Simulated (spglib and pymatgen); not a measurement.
Simulated powder pattern, Fe Kα, λ = 1.93735 Å (kinematic, ideal powder, no thermal factors, no anomalous dispersion; the 14 strongest lines at most, above 1 %, up to 2θ = 90°):

```
2θ (°)  I/Imax (%)
------  ----------
26.71           69
30.13           24
37.10           28
38.80          100
43.56           54
44.90           45
45.49           30
50.69           20
51.46           33
53.87           35
55.02           20
60.37           27
70.01           29
72.80           20
```

**Question.** Which structure gives this pattern?
A. HfTlCuS3, Cmcm (No. 63), a = 3.6995 Å, b = 14.2674 Å, c = 9.7377 Å, α = β = γ = 90.00°
B. Zr3Tl2(CuSe4)2, C2/m (No. 12), a = 14.8864 Å, b = 3.8586 Å, c = 14.5342 Å, α = γ = 90.00°, β = 114.46°
C. HfTlCuSe3, Cmcm (No. 63), a = 3.8531 Å, b = 14.9081 Å, c = 10.1465 Å, α = β = γ = 90.00°
D. ZrTlCuSe3, Cmcm (No. 63), a = 3.8719 Å, b = 14.7024 Å, c = 10.1796 Å, α = β = γ = 90.00°

**Answer.** C, HfTlCuSe3, Cmcm (No. 63), a = 3.8531 Å, b = 14.9081 Å, c = 10.1465 Å, α = β = γ = 90.00°

Other candidates: HfTlCuS3, DFT-relaxed, Materials Project mp-9396; Zr3Tl2(CuSe4)2, DFT-relaxed, Materials Project mp-1207399; ZrTlCuSe3, DFT-relaxed, Materials Project mp-7050.

Coordinates from mp-9397 of the Materials Project (computed, not measured). By spglib and pymatgen, symprec 0.01 Å.
